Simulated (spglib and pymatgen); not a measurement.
**Na2CdSn in P6₃/mmc**

Space group P6₃/mmc (No. 194); a = b = 4.985 Å, c = 10.042 Å, α = β = 90.00°, γ = 120.00°

```json
[
 {"atom": "Na", "site": "4f", "symmetry": "3m.", "x": "0.3333", "y": "0.6667", "z": "0.0827"},
 {"atom": "Cd", "site": "2b", "symmetry": "-6m2", "x": "0.0000", "y": "0.0000", "z": "0.2500"},
 {"atom": "Sn", "site": "2d", "symmetry": "-6m2", "x": "0.6667", "y": "0.3333", "z": "0.2500"}
]
```

**Question.** Generate every atomic position in the conventional cell.

**Answer.** 8 atoms, in fractional coordinates:

```json
[
 {"atom": "Na", "x": "0.3333", "y": "0.6667", "z": "0.0827"},
 {"atom": "Na", "x": "0.3333", "y": "0.6667", "z": "0.4173"},
 {"atom": "Na", "x": "0.6667", "y": "0.3333", "z": "0.5827"},
 {"atom": "Na", "x": "0.6667", "y": "0.3333", "z": "0.9173"},
 {"atom": "Cd", "x": "0.0000", "y": "0.0000", "z": "0.2500"},
 {"atom": "Cd", "x": "0.0000", "y": "0.0000", "z": "0.7500"},
 {"atom": "Sn", "x": "0.3333", "y": "0.6667", "z": "0.7500"},
 {"atom": "Sn", "x": "0.6667", "y": "0.3333", "z": "0.2500"}
]
```

Coordinates from mp-30492 of the Materials Project (computed, not measured). By spglib and pymatgen, symprec 0.01 Å.
